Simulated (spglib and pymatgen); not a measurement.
This cell was written in a non-standard basis with a shifted origin.

```
CELL_PARAMETERS angstrom
     -5.61467    -4.13552     5.08205
     -7.26267     1.86852    -4.26808
     -6.50236    -2.08565    -3.25247
ATOMIC_POSITIONS crystal
  Ce 0.56864 0.59967 0.74069
  Ce 0.98215 0.01318 0.50016
  Ce 0.39566 0.42669 0.50016
  Pd 0.31548 0.84651 0.41367
  Pd 0.64882 0.17985 0.41367
  Pd 0.98215 0.01318 0.91367
  Sn 0.23297 0.76400 0.91203
  Sn 0.73133 0.26236 0.66449
  Sn 0.98215 0.51318 0.66449
```

Question: Reduce this cell to its standard setting and name the space group.

Answer: Hexagonal, point group -6m2, Pearson symbol hP9; the primitive cell holds 9 atoms. Sites, in one of the equivalent choices of origin:

Space group P-62m (No. 189); a = 7.564 Å, b = 7.564 Å, c = 4.153 Å, α = 90.00°, β = 90.00°, γ = 120.00°

```tsv
atom	site	symmetry	x	y	z
Ce	3f	m2m	0.0000	0.5865	0.0000
Sn	3g	m2m	0.7492	0.7492	0.5000
Pd	2d	-6..	0.3333	0.6667	0.5000
Pd	1a	-62m	0.0000	0.0000	0.0000
```

Coordinates from mp-19766 of the Materials Project (computed, not measured). Worked out with spglib and pymatgen to 0.01 Å.
